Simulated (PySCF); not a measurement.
Gas-phase reaction: 4 NH3 + 2 SiH = 2 SiH2(NH2)2 + H2

Computed with PySCF and rigid-rotor harmonic-oscillator thermochemistry at 1 bar. † marks an energy on the PBE0/def2-TZVP geometry and frequencies; other levels use their own. MP2 and CCSD(T) freeze the core. Open shells (unrestricted): SiH (multiplicity 2); the rest are closed-shell singlets. Spin-orbit splitting is ignored; it lowers the true energy and changes the entropy of SiH. SiH2(NH2)2: computed as isolated molecules; such fragments, hydroxides, amides, oligomers or adducts are transient or little studied in the gas. MP2 isn't extrapolated to the basis-set limit. CCSD(T) isn't extrapolated to the basis-set limit. Warning, large T1 diagnostic: SiH (CCSD(T)/def2-TZVPP†).

| level | ΔH°(298 K), kJ |
|---|---|
| CCSD(T)/def2-SVP† | -780 |
| CCSD(T)/def2-TZVPP† | [?] |
| M06-2X/def2-TZVP† | -896 |
| MP2/def2-TZVPP† | [?] |
| PBE0/def2-SVP† | -842 |
| PBE0/def2-TZVP | [?] |
| ωB97X-V/def2-TZVP† | -896 |

Task: Fill in the missing entries.

Result: 
- CCSD(T)/def2-TZVPP†, ΔH°(298 K), kJ: -837
- MP2/def2-TZVPP†, ΔH°(298 K), kJ: -897
- PBE0/def2-TZVP, ΔH°(298 K), kJ: -852
